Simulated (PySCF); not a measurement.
Gas-phase reaction: 2 TaF5 + O2 → 2 TaOF3 + 4 F

Method: PySCF energies plus ideal-gas RRHO corrections (1 bar). † marks an energy on the PBE0/def2-TZVP geometry and frequencies; other levels use their own. MP2 and CCSD(T) freeze the core. Open shells (unrestricted): O2 (multiplicity 3), F (multiplicity 2); the rest are closed-shell singlets. Spin-orbit splitting is ignored; it lowers the true energy and changes the entropy of F. Ta: scalar-relativistic def2 core potential, no spin-orbit coupling. TaOF3: computed as isolated molecules; such fragments, hydroxides, amides, oligomers or adducts are transient or little studied in the gas. MP2 isn't extrapolated to the basis-set limit. CCSD(T) isn't extrapolated to the basis-set limit. Warning, large T1 diagnostic: TaOF3 (CCSD(T)/def2-SVP†).

| level | ΔH°(298 K), kJ |
|---|---|
| CCSD(T)/def2-SVP† | [?] |
| MP2/def2-TZVPP† | 1237 |
| PBE/def2-TZVP† | 1335 |
| PBE0/def2-TZVP | [?] |
| LDA/def2-TZVP† | 1610 |

### Question
What belongs in the gaps?

### Answer

- CCSD(T)/def2-SVP†, ΔH°(298 K), kJ: 1178
- PBE0/def2-TZVP, ΔH°(298 K), kJ: 1242
